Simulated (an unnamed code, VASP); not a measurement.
# HfZnB (HfZnB in the AlB2 type) in two plane-wave programs, part 2 of 2

One calculation is typed for both programs; each brings its own data sets. How far apart do they land? The cell is generated by rule, not measured, and may not be a known phase. The cell is taken from a series of runs on this material, whose earlier steps may have relaxed, scaled, displaced or heated it; both programs get it as it stands.

VASP 6.6.1 and the unnamed code.

So far: Set-up; the unnamed code: relaxation of cell and atoms, PBEsol; VASP: relaxation of cell and atoms, PBEsol.

The structure was built from a prototype and need not be the compound's stable phase.

## (4) Comparison

Known differences besides the potentials themselves: the data sets hold 41 valence electrons in the unnamed code (on its PAW soft_1 files) and 25 in VASP; the cutoff is 420 eV in the unnamed code and 500 eV in VASP; the unnamed code makes its cores anew for this functional, VASP keeps those of its PBE data sets; the unnamed code adds a Pulay correction to the stress that steers its cell, VASP none. Total energies have different zeros and are not compared.

The two programs side by side:

| quantity | unnamed code | VASP | difference |
| --- | --- | --- | --- |
| volume (Å³) | 39.18 | 39.14 | +0.11 % |
| edge a after relaxation, in the typed setting (Å) | 3.587 | 3.588 | -0.04 % |
| edge c after relaxation, in the typed setting (Å) | 3.517 | 3.510 | +0.19 % |

## (5) VASP: zone-centre phonons, PBEsol

Second derivatives magnify differences that forces hide, and they need a tight electronic threshold.

File INCAR:

```
SYSTEM = HfZnB
PREC = Accurate
ENCUT = 500
EDIFF = 1E-08
NELM = 120
ISMEAR = 1
SIGMA = 0.2
LREAL = .FALSE.
ALGO = Normal
GGA = PS
NBANDS = 18
LASPH = .TRUE.
LORBIT = 11
LWAVE = .FALSE.
LCHARG = .FALSE.
ISIF = 2
IBRION = 8
GGA_COMPAT = .FALSE.
KPAR = 2
```

File POSCAR:

```
HfZnB
1.0
    3.5855938059      0.0000000000      0.0000000000
   -1.7927969029      3.1052153236      0.0000000000
    0.0000000000      0.0000000000      3.5192519806
Hf B Zn
1 1 1
Direct
    0.0000000000      0.0000000000      0.0000000000
    0.3333333333      0.6666666667      0.5000000000
    0.6666666667      0.3333333333      0.5000000000
```

File KPOINTS:

```
Automatic mesh
0
Gamma
6 6 4
0 0 0
```

Potentials, in the order of the species: Hf_pv, B and Zn (PBE family, release 64).

Run with:

```console
$ mpirun -np 2 vasp_std
```

Numbers of over 12 decimals in the logs are rounded to 6 here.

The log of the run:

```text
[banner, memory and clock lines left out]
running    2 mpi-ranks, on    1 nodes
[...]
[... a notice as in an earlier step ...]

 LDA part: xc-table for (Slater+PW92), standard interpolation
 POSCAR, INCAR and KPOINTS ok, starting setup
[...]
entering main loop
       N       E                     dE             d eps       ncg     rms          rms(c)
DAV:   1     0.107360731964E+03    0.10736E+03   -0.12348E+04   756   0.160E+03
DAV:   2    -0.162903257971E+02   -0.12365E+03   -0.12095E+03   802   0.329E+02
DAV:   3    -0.223034346256E+02   -0.60131E+01   -0.59480E+01   912   0.691E+01
DAV:   4    -0.223826919068E+02   -0.79257E-01   -0.79134E-01   954   0.709E+00
[...]
DAV:  13    -0.199508549509E+02    0.11325E-05   -0.45982E-06   956   0.146E-02    0.357E-03
DAV:  14    -0.199508549997E+02   -0.48763E-07   -0.16067E-07   846   0.317E-03    0.634E-04
DAV:  15    -0.199508550084E+02   -0.86839E-08   -0.61702E-09   488   0.100E-03
   1 F= -.19950855E+02 E0= -.19951454E+02  d E =0.179611E-02
[...]
RMM:  11    -0.208741516371E+00    0.34324E-07    0.65283E-08  4022   0.462E-05    0.191E-05
RMM:  12    -0.208741528859E+00   -0.12488E-07    0.14427E-08  3915   0.221E-05    0.121E-05
RMM:  13    -0.208741526012E+00    0.28469E-08    0.11714E-08  3860   0.109E-05    0.817E-06
 first order change of Fermi-energy   0.11425E-04
 force on displaced ion       3 direction 1 : -15.918  -0.002   0.000
 Linear response progress:
  Degree of freedom:   6/  6
       N       E                     dE             d eps       ncg     rms          rms(c)
RMM:   1    -0.208423662731E+00   -0.20842E+00    0.10076E-01  1312   0.295E+00
RMM:   2    -0.208535649945E+00   -0.11199E-03   -0.37985E-03  1329   0.467E-01    0.217E-01
RMM:   3    -0.208572310798E+00   -0.36661E-04   -0.45333E-04  1461   0.117E-01    0.133E-01
RMM:   4    -0.208910663362E+00   -0.33835E-03   -0.15828E-04  1472   0.867E-02    0.121E-02
[...]
RMM:   9    -0.208943925413E+00    0.67406E-06    0.38790E-07  1525   0.370E-04    0.105E-04
RMM:  10    -0.208943256489E+00    0.66892E-06    0.81454E-09  1597   0.163E-04    0.210E-05
RMM:  11    -0.208943249028E+00    0.74616E-08    0.30687E-08  1630   0.595E-05    0.391E-06
 first order change of Fermi-energy   0.62598E-05
 force on displaced ion       3 direction 3 :  -0.000   0.000  -6.430
 Linear response finished
```

From OUTCAR (step 5):

```text
  Total        0.0706181      0.0706181     -0.3239223      0.0000000      0.0000000      0.0000000
  in kB        2.8875109      2.8875109    -13.2448880      0.0000000      0.0000000      0.0000000
  external PRESSURE =      -2.4899554 kB  Pullay stress =       0.0000000 kB

 POSITION                                       TOTAL-FORCE (eV/Angst)
 -----------------------------------------------------------------------------------
      0.00000      0.00000      0.00000        -0.000000      0.000000      0.000000
     -0.00000      2.07014      1.75963        -0.000000      0.000000      0.000000
      1.79280      1.03507      1.75963         0.000000     -0.000000      0.000000
 -----------------------------------------------------------------------------------
    total drift:                                0.000002     -0.000001      0.000000

[... 2 further parts left out ...]
```

## (6) the unnamed code: zone-centre phonons, PBEsol

The same cell, functional, mesh and smearing now go to the unnamed code, which takes its cutoff from its data sets.

The cell is taken from a series of runs on this material, whose earlier steps may have relaxed, scaled, displaced or heated it; both programs get it as it stands.

File input.yaml:

```yaml
crystal:
  lattice:
    - [3.5855938059, 0.0, 0.0]
    - [-1.7927969029, 3.1052153236, 0.0]
    - [0.0, 0.0, 3.5192519806]
  atoms:
    - { symbol: Hf, position: [0.0, 0.0, 0.0] }
    - { symbol: B, position: [0.3333333333, 0.6666666667, 0.5] }
    - { symbol: Zn, position: [0.6666666667, 0.3333333333, 0.5] }
kpoints:
  mp_grid: { grid: [6, 6, 4] }
hamiltonian:
  xc: pbesol
  pseudopotentials: { kind: paw, paw: { folder: soft_1 }, xc_functional: pbe }
scf:
  occupations: { method: methfessel_paxton, width: 0.2 }
output:
  eigenvalues: true
phonons:
  method: dfpt
  qmesh: [2, 2, 2]
  temperatures: { t_max: 1000, t_step: 50 }
  qpath:
    path:
      - [[0.0, 0.0, 0.0], [0.5, 0.0, 0.0], [0.33333333, 0.33333333, 0.0], [0.0, 0.0, 0.0], [0.0, 0.0, 0.5], [0.5, 0.0, 0.5], [0.33333333, 0.33333333, 0.5], [0.0, 0.0, 0.5]]
      - [[0.5, 0.0, 0.5], [0.5, 0.0, 0.0]]
      - [[0.33333333, 0.33333333, 0.5], [0.33333333, 0.33333333, 0.0]]
    npoints: 10
```

Run with:

```console
$ dft run input.yaml --threads 4 --pin off --max-ram 12288MiB --backend cpu --events-out ev --progress --plain --runs-dir out
```

The log of the run:

```text
[...]
Crystal: 3 atoms, lattice volume = 39.183 Å³
Basis set: ecut = 420 eV, 761 PW (Γ), exchange–correlation on 48×48×48 points (8 copies of the dense FFT grid, shifted against one another)
Bands: 25, of which v1, the nominal top of the filled ones, is band 21 counted from 1 (20 counted from 0)
Symmetry: 12 space group operations
k-points: 21 of 144 (time reversal used)
[...]
largest difference from the sums on the solved wave vectors: F 8.73e-2 eV, S 1.23e-4 and C_V 3.64e-5 eV/K
  zero-point energy: 0.142823 eV/cell   skipped modes (ω ≤ 0): 49, of them read as no rigid motion or as one in doubt: 46 (8.097e-2 modes/cell left out, lowest -178.77 cm⁻¹)   left out of the sums: 9.04e-3 of the cell's modes: C_V's classical limit lies that fraction below 3 k_B per atom; for a crystal, a wire or a layer, F and S can be off by more, and a phonons.interpolated_qmesh denser along its periods is the remedy for the sampling
[key lines of the parts left out:]
SCF converged after 15 iterations
Free energy (F): -19033.195963 eV
Fermi energy:    15.775856 eV
```

Wall time 30 s (4 threads of Arm Neoverse V2, shared host); peak memory 0.5 GiB.

## (7) Differences

What differs besides the data sets and the points named for the pairs above, as far as they apply: VASP's run holds the zone centre alone; the data sets hold 41 valence electrons in the unnamed code (on its PAW soft_1 files) and 25 in VASP. Total energies have different zeros and are not compared.

Both answers:

```csv
quantity,unnamed code,VASP,difference
"optical mode 1 (imaginary, printed as negative) (cm⁻¹)",-178.8,-181.5,+2.7
optical mode 2 (cm⁻¹),191.5,191.2,+0.17 %
optical mode 3 to 4 (cm⁻¹),216.1,215.1,+0.48 %
optical mode 5 to 6 (cm⁻¹),580.4,583.1,-0.46 %
```

Modes are paired by rising frequency, not by their patterns, so a pair may set unlike modes beside each other; they are those without the splitting of longitudinal modes.

## (8) Results

```yaml
difference_in_edge_c_after_relaxation_in_the_typed_setting_relaxation_of_cell_and_atoms_pbesol: 0.19 %
r_m_s_difference_of_the_optical_zone_centre_modes_each_program_s_sorted_by_frequency_zone_centre_phonons_pbesol: 2.0 cm⁻¹
```

**Reading.** The difference in edge c after relaxation, in the typed setting is 0.19 % (relaxation of cell and atoms, PBEsol), within the 1.2 % picked in this series as the mark of a large difference, as far as the stopping tolerances let one tell. The data sets hold unlike numbers of valence electrons (41 in the unnamed code and 25 in VASP), so part of the differences may come from the potentials. 1 further pair of this series is not shown here. How closely two codes agree says nothing of how well the functional describes the real material.

[Lines on the potential files, build, host, timing and source positions are cut from VASP's logs without a mark.]

[Logs are printed without paths, hosts, clocks, repeated set-up lines and the standing remarks that a program may print on its own settings, such as how far it seeks lower states.]

[Hosts, paths, dates, database ids (printed as entryN), source tags and the programs' standing remarks are cut or masked in the printed files.]

[VASP runs that did not converge can be left out without a line of their own.]
